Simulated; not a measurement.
**Convergence series on a (001) slab of AuAl2 (cut from a parent of space group no. 225; 12 atoms in the cell)**

```
Al2Au
1.0
    4.24264     0.00000     0.00000
   -4.24264     4.24264     0.00000
    0.00000     0.00000    26.50000
Al Au
8 4
Cartesian
  2.20670   0.02921  10.99970
 -0.04380   2.11079  10.96594
 -0.02837   2.18067   8.03891
  2.19963  -0.01655   8.06414
  2.24494  -0.10011  17.07623
  0.09381   2.14124  16.98162
 -0.11320   2.07917  13.94276
  2.02857   0.11761  14.03350
  0.00950   0.00702  12.44257
  2.04007   1.98363   9.59634
  0.01522   0.09020  18.44657
  2.07486   2.10504  15.41174
```

Computed with revPBE, PAW files made with PBE (plane waves).

The starting cell has typed, rounded lattice constants, without a prior relaxation at this level. The slab is cut from that crystal, and its faces are unrelaxed. Its atoms were displaced at random. The two faces of this cut differ, and no dipole correction was used. In the base run, forces exceed 1 eV/Å.

Held fixed: hamiltonian.xc = revpbe; hamiltonian.pseudopotentials = {kind: paw} (the program's default PAW files); scf.occupations.method = gaussian; scf.occupations.width = 0.0073 Ry.

ΔF is the free energy per atom less that of the last row (21 15 1).

The series runs over kpoints.mp_grid.grid = 1 1 1; 2 2 1; 3 2 1; 3 3 1; 4 3 1; 7 5 1; 10 8 1; 12 9 1; 14 10 1; 17 12 1; 21 15 1.

Question: From which setting on does the energy stay within 10 meV/atom of the last one?

Answer: From kpoints.mp_grid.grid = 4 3 1 on; the one before it is off by 20 meV/atom.

Question: From which setting on does the largest force stay within 0.02 eV/Å of the last one?

Answer: From kpoints.mp_grid.grid = 7 5 1 on; the one before it is off by 0.094 eV/Å. The value it settles on is 1.726 eV/Å at this level of theory and with the other settings as held.

```csv
kpoints.mp_grid.grid,ΔF (meV/atom),largest force (eV/Å),k-points,iterations,rough core time (s)
1 1 1,1421.5,2.176,1,25,6
2 2 1,81.7,1.390,4,13,8
3 2 1,33.0,1.659,4,14,10
3 3 1,20.3,1.710,5,12,10
4 3 1,8.2,1.820,7,12,20
7 5 1,-2.4,1.730,18,10,40
10 8 1,-0.37,1.711,42,10,90
12 9 1,1.01,1.714,55,10,100
14 10 1,-0.60,1.728,72,10,200
17 12 1,-0.07,1.727,103,10,200
21 15 1,0.00,1.726,158,10,300
```

Keys are those of the program.
